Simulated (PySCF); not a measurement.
Gas-phase reaction: InH3 + 3 Cl + N = InCl3.NH3

Energies from PySCF, thermal terms from the rigid-rotor harmonic-oscillator model, ideal gas at 1 bar. † marks an energy on the PBE0/def2-TZVP geometry and frequencies; other levels use their own. Open shells (unrestricted): Cl (multiplicity 2), N (multiplicity 4); the rest are closed-shell singlets. Spin-orbit splitting is ignored; it lowers the true energy and changes the entropy of Cl. In: scalar-relativistic def2 core potential, no spin-orbit coupling. Adducts (InCl3.NH3) have no counterpoise correction, and HF, PBE, BLYP, B3LYP and PBE0 lack dispersion. InH3, InCl3.NH3: computed as isolated molecules; such fragments, hydroxides, amides, oligomers or adducts are transient or little studied in the gas.

PBE0/def2-TZVP gives ΔH°(298 K) = -1569 kJ.

Task: What do PBE0/def2-QZVP†, PBE0/def2-SVP†, PBE/def2-TZVP† give?

Result: PBE0/def2-QZVP†: -1574 kJ; PBE0/def2-SVP†: -1573 kJ; PBE/def2-TZVP†: -1604 kJ. For scale, ΔH°(298 K) is -1569 kJ at this level, -1584 kJ at ωB97M-V/def2-TZVP†, and runs from -1827 to -1089 kJ over the 16 levels computed († marks an energy on the PBE0/def2-TZVP geometry).
